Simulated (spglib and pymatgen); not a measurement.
Simulated powder pattern, Co Kα, λ = 1.79026 Å (kinematic, ideal powder, no thermal factors, no anomalous dispersion; the 14 strongest lines at most, above 1 %, up to 2θ = 90°):

```json
[
 {"2θ (°)": "21.72", "I/Imax (%)": "17"},
 {"2θ (°)": "23.27", "I/Imax (%)": "95"},
 {"2θ (°)": "26.63", "I/Imax (%)": "56"},
 {"2θ (°)": "32.05", "I/Imax (%)": "18"},
 {"2θ (°)": "34.93", "I/Imax (%)": "100"},
 {"2θ (°)": "40.89", "I/Imax (%)": "34"},
 {"2θ (°)": "48.92", "I/Imax (%)": "18"},
 {"2θ (°)": "50.61", "I/Imax (%)": "13"},
 {"2θ (°)": "54.84", "I/Imax (%)": "32"},
 {"2θ (°)": "57.61", "I/Imax (%)": "10"},
 {"2θ (°)": "64.50", "I/Imax (%)": "24"},
 {"2θ (°)": "69.29", "I/Imax (%)": "8.7"},
 {"2θ (°)": "70.62", "I/Imax (%)": "19"},
 {"2θ (°)": "74.20", "I/Imax (%)": "8.7"}
]
```

**Question.** Which structure gives this pattern?
(A) Zr2Ga(PO4)3, R-3c, hexagonal axes (No. 167), a = b = 8.8768 Å, c = 24.1641 Å, α = β = 90.00°, γ = 120.00°
(B) ZrP2H6O10, P2₁ (No. 4), a = 5.4658 Å, b = 6.6972 Å, c = 12.5405 Å, α = γ = 90.00°, β = 99.41°
(C) Zr4Cd(PO4)6, R-3, hexagonal axes (No. 148), a = b = 8.8898 Å, c = 22.1949 Å, α = β = 90.00°, γ = 120.00°
(D) Ga2P3H3O9, P6₃/m (No. 176), a = b = 8.0647 Å, c = 7.3614 Å, α = β = 90.00°, γ = 120.00°

**Answer.** A, Zr2Ga(PO4)3, R-3c, hexagonal axes (No. 167), a = b = 8.8768 Å, c = 24.1641 Å, α = β = 90.00°, γ = 120.00°

Other candidates: ZrP2H6O10, DFT-relaxed, Materials Project mp-697914; Ga2P3H3O9, DFT-relaxed, Materials Project mp-24563; Zr4Cd(PO4)6, DFT-relaxed, Materials Project mp-541299.

The structure is the DFT-relaxed one (GGA, GGA+U or r2SCAN) of Materials Project entry mp-1020626. Analysis: spglib and pymatgen, 0.01 Å.
